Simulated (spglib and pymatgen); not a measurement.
```cif
data_Cr4F24K12
_chemical_formula_sum 'K12 Cr4 F24'
_space_group_name_H-M_alt 'Fm-3m'
_space_group_IT_number 225
_space_group_name_Hall '-F 4 2 3'
_cell_length_a 8.71287
_cell_length_b 8.71287
_cell_length_c 8.71287
_cell_angle_alpha 90.000
_cell_angle_beta 90.000
_cell_angle_gamma 90.000
loop_
_atom_site_label
_atom_site_type_symbol
_atom_site_symmetry_multiplicity
_atom_site_Wyckoff_symbol
_atom_site_fract_x
_atom_site_fract_y
_atom_site_fract_z
_atom_site_occupancy
K1 K 8 c 0.25000 0.25000 0.25000 1
K2 K 4 b 0.50000 0.50000 0.50000 1
Cr1 Cr 4 a 0.00000 0.00000 0.00000 1
F1 F 24 e 0.00000 0.00000 0.21889 1
```

Question: Decompose the zone-centre vibrations into irreducible representations and say which are IR or Raman active.

Answer: Point group m-3m, 10 atoms in the primitive cell, 30 modes. Γ = A1g + Eg + T1g + 2T2g + 5T1u + T2u. Acoustic: T1u. IR active: 4T1u. Raman active: A1g + Eg + 2T2g. Silent: T1g + T2u. (Labels as in phonopy's character tables, standard setting.)

Question: Can this crystal be polar, piezoelectric or chiral, and how many independent tensor components has it?

Answer: 
```
Item                                                                                   Result
------------------------  -------------------------------------------------------------------
Point group                                                                              m-3m
Centre of inversion                                                                       yes
Chiral (Sohncke) group                                                                     no
Spontaneous polarisation                                                            forbidden
Dielectric tensor                                       1 independent; non-zero ε11, ε22, ε33
Piezoelectric tensor                                                                 all zero
Elastic tensor            3 independent; non-zero C11, C12, C13, C22, C23, C33, C44, C55, C66
```

(Cartesian frame: a along x, b in the xy plane; Voigt indices.)

Coordinates from mp-1111695 of the Materials Project (computed, not measured). By spglib and pymatgen, symprec 0.01 Å.
